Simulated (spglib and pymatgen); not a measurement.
A powder of LuSe is cubic.

Simulated powder pattern, Cu Kα, λ = 1.54184 Å (kinematic, ideal powder, no thermal factors, no anomalous dispersion; the 18 strongest lines at most, above 1 %, up to 2θ = 90°):

```
2θ (°)  I/Imax (%)
------  ----------
27.62           27
32.00          100
45.88           75
54.39           14
57.02           26
66.90           12
73.83          5.8
76.09           34
84.92           26
```

Q: Assign Miller indices and find the cell.

A: With 1/d² = (h² + k² + l²)/a², the values of sin²θ stand in the ratios 3 : 4 : 8 : 11 : 12 : 16 : 19 : 20 : 24. Centring F, a = b = c = 5.5945 Å, α = β = γ = 90.00°. Lines: 27.62° (111), 32.00° (200), 45.88° (220), 54.39° (311), 57.02° (222), 66.90° (400), 73.83° (331), 76.09° (420), 84.92° (422). The structure behind the pattern has space group Fm-3m (No. 225); the lines alone need not fix it.

The structure is the DFT-relaxed one (GGA, GGA+U or r2SCAN) of Materials Project entry mp-414. (spglib and pymatgen; tolerance 0.01 Å.)
